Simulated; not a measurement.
System: NaH, net charge 0, singlet state. 
Geometry from a B3LYP-D3(BJ)/def2-TZVP optimisation:
SMILES: [NaH]
```xyz
2

Na     0.0000     0.0000    -0.1568
H      0.0000     0.0000     1.7252
```
Charge 0, spin multiplicity 1.

Computed values are from the program. Correlated levels leave the core frozen unless marked. Open shells are spin-unrestricted. Spin-orbit coupling is left out. Non-relativistic. CBS marks a two-point X^-3 extrapolation of the correlation energy; Hartree-Fock from the larger set.

Q: What is the total energy at CCSD(T)/CBS(def2-TZVPPD,def2-QZVPPD)?

A: -162.4310 Eh.

Q: What is the dipole moment at CCSD(T)/def2-SVPD?

A: 6.62 D.

Q: What is the T1 diagnostic at CCSD/def2-QZVPPD?

A: 0.017.

Q: What is the atomisation energy De at CCSD(T)/CBS(def2-TZVPPD,def2-QZVPPD)?

A: 45.3 kcal/mol.
